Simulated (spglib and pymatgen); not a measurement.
An unreduced description of a crystal follows.

```yaml
crystal:
  lattice:
    - [-2.86300, 5.01538, 0.00000]
    - [-5.72599, -5.01538, -12.97680]
    - [5.72599, 10.03076, 25.95361]
  atoms:
    - { symbol: K, position: [0.54690, 0.99393, 0.16194] }
    - { symbol: K, position: [0.54690, 0.99393, 0.41194] }
    - { symbol: K, position: [0.86146, 0.36481, 0.69010] }
    - { symbol: K, position: [0.86146, 0.36481, 0.94010] }
    - { symbol: Ni, position: [0.70418, 0.67937, 0.67602] }
    - { symbol: Ni, position: [0.20306, 0.68161, 0.67770] }
    - { symbol: Ni, position: [0.20530, 0.67713, 0.17434] }
    - { symbol: Ni, position: [0.20306, 0.68161, 0.92770] }
    - { symbol: Ni, position: [0.70418, 0.67937, 0.42602] }
    - { symbol: Ni, position: [0.20530, 0.67713, 0.42434] }
    - { symbol: S, position: [0.14778, 0.13251, 0.34703] }
    - { symbol: S, position: [0.92554, 0.57699, 0.43039] }
    - { symbol: S, position: [0.92554, 0.56127, 0.67253] }
    - { symbol: S, position: [0.48282, 0.78175, 0.67165] }
    - { symbol: S, position: [0.26058, 0.24195, 0.01287] }
    - { symbol: S, position: [0.26058, 0.22623, 0.75501] }
    - { symbol: S, position: [0.14778, 0.11679, 0.08917] }
    - { symbol: S, position: [0.48282, 0.79747, 0.42951] }
```

Reduce this cell to its standard setting and name the space group.

Orthorhombic, point group mmm, Pearson symbol oF72; the primitive cell holds 18 atoms. Sites, in one of the equivalent choices of origin:

Space group Fddd, origin choice 1 (No. 70); a = 5.7260 Å, b = 10.0308 Å, c = 25.9536 Å, α = β = γ = 90.00°

```
atom  site  symmetry       x       y       z
----  ----  --------  ------  ------  ------
K      16g       ..2  0.0000  0.0000  0.4214
Ni     16g       ..2  0.0000  0.0000  0.2494
Ni      8a       222  0.0000  0.0000  0.0000
S      32h         1  0.2539  0.0838  0.1944
```

Structure: Materials Project mp-17228, relaxed with DFT. Analysis: spglib and pymatgen, 0.01 Å.
